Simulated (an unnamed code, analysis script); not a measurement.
Entries from a set of simulations; values are calculated unless marked as measured.

EuO: spin spirals and exchange. It takes space group Fm-3m (No. 225, cubic). Conventional cell: a = 5.144 Å, b = 5.144 Å, c = 5.144 Å, α = 90.00°, β = 90.00°, γ = 90.00°. Nearest to Eu lie 6 O at 2.57 Å. O has 6 Eu at 2.57 Å nearest. Farther neighbours and most contacts between anions are not listed. The calculation used PBEsol with U = 6 eV on Eu f (ortho-atomic projectors), PAW set soft_1 (files made for PBE); spin spirals by the generalised Bloch theorem, no spin–orbit coupling (and 2 further levels or steps) in the unnamed code and analysis script 1, with cutoff 420 eV, 8×8×8 k-mesh, Fermi-Dirac occupations, smearing width 0.05 eV, cone angle 90 °, wavevectors 10, starting moments 6.75 0 μB in one of its runs. The highest frozen magnon on the path is 15.5 meV. The lowest point of the path is q = 0 and the highest point is 27.2 meV a magnetic atom. No spiral that was run lies below the ferromagnetic state at q = 0, and winding the moments costs up to 27.2 meV a magnetic atom. The moments change by at most 1 % from their size at q = 0, so they are well localised. The program's warnings: filled band counts differ across k points and symmetry auto disabled. No spin model is given, since the independent points are too few for the number of shells that the script fitted.

```xyz
2
Lattice="0.0000 2.5720 2.5720 2.5720 0.0000 2.5720 2.5720 2.5720 0.0000" Properties=species:S:1:pos:R:3 pbc="T T T"
Eu    0.0000    0.0000    0.0000
O     2.5720    2.5720    2.5720
```

Wall times in the study that this comes from, which may hold more runs than are used here (unnamed code, EuO, 2 atoms, cutoff 420 eV), on shared hosts:

| run | level | k-mesh | hardware | runs | wall time |
| --- | --- | --- | --- | --- | --- |
| SCF | PBEsol+U, spin-polarised | 10×10×10 | 1 thread of Arm Neoverse V1 | 1 | 11 s |
| SCF, from a saved state | PBEsol+U, spin spiral | 8×8×8 | 1 thread of Arm Neoverse V1 | 10 | 6.6 to 11 min each |
| SCF (altered settings) | PBEsol+U, spin spiral | 8×8×8 | 4 threads of Arm Neoverse V1 | 1 | 3.3 min |

Each time is that of one step. Some steps read the files of earlier runs, which need not all be listed here.

[Logs and program files are shortened in this print: banners, set-up blocks, solver, clock and traceback lines can be left out without a mark of their own.]

[Logs are printed without paths, hosts, clocks, repeated set-up lines and the standing remarks that a program may print on its own settings, such as how far it seeks lower states.]

[Hosts, paths, dates, database ids (printed as entryN), source tags and the programs' standing remarks are cut or masked in the printed files.]
